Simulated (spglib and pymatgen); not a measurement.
A powder of CeInPd is hexagonal.

Simulated powder pattern, Mo Kα, λ = 0.71073 Å (kinematic, ideal powder, no thermal factors, no anomalous dispersion; the 18 strongest lines at most, above 1 %, up to 2θ = 45°):

```json
[
 {"2θ (°)": "14.52", "I/Imax (%)": "89"},
 {"2θ (°)": "15.77", "I/Imax (%)": "100"},
 {"2θ (°)": "16.21", "I/Imax (%)": "53"},
 {"2θ (°)": "18.40", "I/Imax (%)": "30"},
 {"2θ (°)": "19.03", "I/Imax (%)": "29"},
 {"2θ (°)": "19.90", "I/Imax (%)": "29"},
 {"2θ (°)": "22.15", "I/Imax (%)": "11"},
 {"2θ (°)": "24.32", "I/Imax (%)": "19"},
 {"2θ (°)": "25.77", "I/Imax (%)": "29"},
 {"2θ (°)": "27.22", "I/Imax (%)": "19"},
 {"2θ (°)": "28.27", "I/Imax (%)": "8.1"},
 {"2θ (°)": "28.69", "I/Imax (%)": "34"},
 {"2θ (°)": "29.94", "I/Imax (%)": "9.2"},
 {"2θ (°)": "30.02", "I/Imax (%)": "9.2"},
 {"2θ (°)": "31.93", "I/Imax (%)": "9.4"},
 {"2θ (°)": "32.54", "I/Imax (%)": "12"},
 {"2θ (°)": "34.81", "I/Imax (%)": "8.1"},
 {"2θ (°)": "40.73", "I/Imax (%)": "11"}
]
```

Assign Miller indices and find the cell.

Centring P, a = 7.7014 Å, b = 7.7014 Å, c = 4.1143 Å, α = 90.00°, β = 90.00°, γ = 120.00°. Lines: 14.52° (1 1 -2 1), 15.77° (2 0 -2 1), 16.21° (2 1 -3 0), 18.40° (3 0 -3 0), 19.03° (2 1 -3 1), 19.90° (0002), 22.15° (3 1 -4 0), 24.32° (3 1 -4 1), 25.77° (2 1 -3 2), 27.22° (3 0 -3 2), 28.27° (4 1 -5 0), 28.69° (3 2 -5 1), 29.94° (3 1 -4 2), 30.02° (4 1 -5 1), 31.93° (1 1 -2 3), 32.54° (2 0 -2 3), 34.81° (4 1 -5 2), 40.73° (3 2 -5 3). The structure behind the pattern has space group P-62m (No. 189); the lines alone need not fix it.

Structure: Materials Project mp-21387, relaxed with DFT. By spglib and pymatgen, symprec 0.01 Å.
